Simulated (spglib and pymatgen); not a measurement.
Space group P2₁/c (No. 14); a = 5.260 Å, b = 5.603 Å, c = 9.166 Å, α = γ = 90.00°, β = 124.27°

```csv
atom,site,symmetry,x,y,z
Ho,4e,1,0.7256,0.0707,0.2470
Mn,2a,-1,0.0000,0.0000,0.0000
Ni,2d,-1,0.5000,0.0000,0.5000
O,4e,1,0.1297,0.9584,0.2423
O,4e,1,0.2469,0.2909,0.0616
O,4e,1,0.3505,0.8115,0.0519
```

### Question
List the spots of the zero-order Laue zone for the beam along [210].

### Answer
one of each Friedel pair, out to 0.85 1/Å (kinematic intensities, thin crystal, no double diffraction; above 0.5 % of the strongest):

| hkl | g (1/Å) | d (Å) | I (%) |
|---|---|---|---|
| 002 | 0.264 | 3.788 | 12 |
| 1 -2 0 | 0.425 | 2.355 | 0.7 |
| 1 -2 -2 | 0.426 | 2.346 | 1.3 |
| 1 -2 1 | 0.482 | 2.076 | 5.8 |
| 1 -2 -3 | 0.484 | 2.065 | 3.7 |
| 004 | 0.528 | 1.894 | 100 |
| 1 -2 2 | 0.564 | 1.772 | 1.8 |
| 1 -2 -4 | 0.568 | 1.761 | 1.5 |
| 1 -2 3 | 0.663 | 1.508 | 0.9 |
| 1 -2 4 | 0.772 | 1.295 | 1.5 |
| 1 -2 -6 | 0.776 | 1.288 | 1.8 |
| 006 | 0.792 | 1.263 | 12 |
| 2 -4 -2 | 0.809 | 1.236 | 0.9 |
| 2 -4 -1 | 0.819 | 1.221 | 9.1 |
| 2 -4 -3 | 0.820 | 1.219 | 8.7 |
| 2 -4 0 | 0.849 | 1.177 | 4.3 |

Coordinates from mp-1212340 of the Materials Project (computed, not measured). (spglib and pymatgen; tolerance 0.01 Å.)
